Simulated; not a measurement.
System: Si₂H₄, charge -1, multiplicity 2. 
Coordinates optimised at B3LYP-D3(BJ)/def2-TZVP:
```xyz
6

Si    -1.0917    -0.4215     0.0591
Si     1.0917     0.4215    -0.0591
H     -1.8042     0.1343    -1.1643
H     -1.7831     0.4021     1.1348
H      1.7831    -0.4021    -1.1348
H      1.8042    -0.1343     1.1643
```
Charge -1, spin multiplicity 2.

Basis-set convergence of Hartree-Fock and CCSD correlation energies (hartree) with the program. Cores are frozen in the correlated levels unless marked. Open shells are spin-unrestricted. No spin-orbit coupling. Non-relativistic. This anion needs diffuse functions, which these sets lack.

```
basis       functions       E(HF)  E(corr, CCSD)
----------  ---------  ----------  -------------
def2-SVP           56  -579.95192       -0.24268
def2-TZVPP        140         ___            ___
```

Q: Some entries are withheld; supply them.

A: 
- def2-TZVPP, E(HF): -580.15869
- def2-TZVPP, E(corr, CCSD): -0.29783
